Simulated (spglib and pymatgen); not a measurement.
```yaml
crystal:
  lattice:
    - [9.38151, 0.00000, 0.00000]
    - [-4.69076, 8.12463, 0.00000]
    - [0.00000, 0.00000, 7.97598]
  atoms:
    - { symbol: Sr, position: [0.94882, 0.47441, 0.99944] }
    - { symbol: Sr, position: [0.47441, 0.94882, 0.49944] }
    - { symbol: Sr, position: [0.52559, 0.47441, 0.99944] }
    - { symbol: Sr, position: [0.05118, 0.52559, 0.49944] }
    - { symbol: Sr, position: [0.52559, 0.05118, 0.99944] }
    - { symbol: Sr, position: [0.47441, 0.52559, 0.49944] }
    - { symbol: Cu, position: [0.67806, 0.83903, 0.17268] }
    - { symbol: Cu, position: [0.83903, 0.67806, 0.67268] }
    - { symbol: Cu, position: [0.16097, 0.83903, 0.17268] }
    - { symbol: Cu, position: [0.32194, 0.16097, 0.67268] }
    - { symbol: Cu, position: [0.16097, 0.32194, 0.17268] }
    - { symbol: Cu, position: [0.83903, 0.16097, 0.67268] }
    - { symbol: Cu, position: [0.80409, 0.90204, 0.47968] }
    - { symbol: Cu, position: [0.90204, 0.80409, 0.97968] }
    - { symbol: Cu, position: [0.09796, 0.90204, 0.47968] }
    - { symbol: Cu, position: [0.19591, 0.09796, 0.97968] }
    - { symbol: Cu, position: [0.09796, 0.19591, 0.47968] }
    - { symbol: Cu, position: [0.90204, 0.09796, 0.97968] }
    - { symbol: Cu, position: [0.33333, 0.66667, 0.83522] }
    - { symbol: Cu, position: [0.66667, 0.33333, 0.33522] }
    - { symbol: Cu, position: [0.00000, 0.00000, 0.72635] }
    - { symbol: Cu, position: [0.00000, 0.00000, 0.22635] }
    - { symbol: Sn, position: [0.66920, 0.83460, 0.79469] }
    - { symbol: Sn, position: [0.83460, 0.66920, 0.29469] }
    - { symbol: Sn, position: [0.16540, 0.83460, 0.79469] }
    - { symbol: Sn, position: [0.33080, 0.16540, 0.29469] }
    - { symbol: Sn, position: [0.16540, 0.33080, 0.79469] }
    - { symbol: Sn, position: [0.83460, 0.16540, 0.29469] }
    - { symbol: Sn, position: [0.33333, 0.66667, 0.18168] }
    - { symbol: Sn, position: [0.66667, 0.33333, 0.68168] }
```

Q: Give it as an XYZ file.

A: 
```xyz
30
Lattice="9.3815 0.0000 0.0000 -4.6908 8.1246 0.0000 0.0000 0.0000 7.9760" Properties=species:S:1:pos:R:3 pbc="T T T"
Sr     6.6760     3.8544     7.9715
Sr     0.0000     7.7088     3.9835
Sr     2.7055     3.8544     7.9715
Sr    -1.9853     4.2702     3.9835
Sr     4.6908     0.4158     7.9715
Sr     1.9853     4.2702     3.9835
Cu     2.4255     6.8168     1.3773
Cu     4.6908     5.5090     5.3653
Cu    -2.4255     6.8168     1.3773
Cu     2.2652     1.3078     5.3653
Cu     0.0000     2.6156     1.3773
Cu     7.1163     1.3078     5.3653
Cu     3.3123     7.3288     3.8259
Cu     4.6908     6.5329     7.8139
Cu    -3.3123     7.3288     3.8259
Cu     1.3784     0.7958     7.8139
Cu     0.0000     1.5917     3.8259
Cu     8.0031     0.7958     7.8139
Cu     0.0000     5.4164     6.6617
Cu     4.6908     2.7082     2.6737
Cu     0.0000     0.0000     5.7934
Cu     0.0000     0.0000     1.8054
Sn     2.3632     6.7808     6.3384
Sn     4.6908     5.4370     2.3504
Sn    -2.3632     6.7808     6.3384
Sn     2.3276     1.3438     2.3504
Sn     0.0000     2.6876     6.3384
Sn     7.0540     1.3438     2.3504
Sn     0.0000     5.4164     1.4491
Sn     4.6908     2.7082     5.4371
```

Coordinates from mp-1192625 of the Materials Project (computed, not measured). Analysis: spglib and pymatgen, 0.01 Å.
